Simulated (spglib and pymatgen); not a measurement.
This cell was written in a non-standard basis with a shifted origin.

```
CaV4(AgO6)2
1.0
    0.00000    10.52054     5.08292
   10.52054    10.52054     5.08292
   10.52054    10.52054     0.00000
Ag Ca O V
4 2 24 8
Direct
  0.89198   0.31405   0.46380
  0.39198   0.81405   0.46380
  0.89198   0.31405   0.96380
  0.39198   0.81405   0.96380
  0.39198   0.81405   0.21380
  0.39198   0.81405   0.71380
  0.13310   0.42822   0.47907
  0.13310   0.71764   0.68965
  0.13455   0.32989   0.38704
  0.64941   0.81503   0.14447
  0.13455   0.81307   0.40386
  0.89198   0.95876   0.94853
  0.13455   0.81307   0.78313
  0.64941   0.29821   0.16129
  0.51271   0.95173   0.64447
  0.27125   0.67637   0.28313
  0.51271   0.95173   0.88704
  0.65086   0.19988   0.44853
  0.65086   0.91046   0.23795
  0.27125   0.67637   0.04056
  0.89198   0.66934   0.73795
  0.64941   0.81503   0.52374
  0.51271   0.43491   0.90386
  0.27125   0.19319   0.02374
  0.64941   0.29821   0.54056
  0.27125   0.19319   0.26631
  0.13455   0.32989   0.76631
  0.51271   0.43491   0.66129
  0.89198   0.66934   0.97907
  0.89198   0.95876   0.18965
  0.66828   0.03775   0.71380
  0.11568   0.59035   0.93750
  0.66828   0.03775   0.49010
  0.11568   0.59035   0.71380
  0.66828   0.03775   0.21380
  0.11568   0.59035   0.43750
  0.66828   0.03775   0.99010
  0.11568   0.59035   0.21380
```

Q: Find the space group, the conventional cell and the occupied Wyckoff positions.

A: Tetragonal, point group 4/mmm, Pearson symbol tP38; the primitive cell holds 38 atoms. Sites, in one of the equivalent choices of origin:

Space group P4/nbm, origin choice 1 (No. 125); a = b = 10.521 Å, c = 5.083 Å, α = β = γ = 90.00°

| atom | site | symmetry | x | y | z |
|---|---|---|---|---|---|
| Ca | 2b | 422 | 0.5000 | 0.5000 | 0.5000 |
| V | 8k | .2. | 0.0000 | 0.2763 | 0.0000 |
| Ag | 4f | ..2/m | 0.2500 | 0.2500 | 0.5000 |
| O | 16n | 1 | 0.1891 | 0.0684 | 0.2416 |
| O | 8m | ..m | 0.1206 | 0.3794 | 0.1447 |

Structure: Materials Project mp-16967, relaxed with DFT. Worked out with spglib and pymatgen to 0.01 Å.
